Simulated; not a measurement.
By hand: energy of the free P(010) layer (cell A) over P (black phosphorus, Cmce)

Consider the energy of the free P(010) layer (cell A) over P (black phosphorus, Cmce). Reaction: 4 P (black phosphorus) → cell A. Negative: the products are lower in energy. The value is per atom of the right-hand side.

A: a layer of P (black phosphorus, Cmce), 4 atoms, rectangular cell of 4.16 × 3.32 Å (13.8 Å²), symmetry Pmna, 2.2 Å thick under 16 Å of vacuum, in-plane vectors held at the crystal's; planes from bottom to top: P2 × 2; all atoms within 0.5 Å of the crystal's sites, so no reconstruction; spin state with PBE: run without spin.

The program with PAW potentials; structures come from PBE+D3(BJ) relaxations, nuclei static, no net charge. The program runs with its default PAW set. Other levels take these structures. The lattices are those relaxed with PBE+D3(BJ), so at other levels the solids can be strained, which adds to the spread. A dispersion term (D3(BJ), or D4 for r2SCAN) was computed beside these levels and is taken off wherever the name lacks it.

Total energies of the cells in eV, at zero smearing width. They compare only within one column; the weights balance every element.

```tsv
cell	atoms	weight	r2SCAN	LDA
A: P(010) layer	4	+1	-3036.35513	-2903.44796
P (black phosphorus)	4	−1	-3036.47871	-2903.83261
```

r2SCAN: (-3036.35513) − (-3036.47871) = 0.124 eV; dividing by 4 atoms gives 31 meV/atom.

LDA: (-2903.44796) − (-2903.83261) = 0.385 eV; dividing by 4 atoms gives 96 meV/atom.
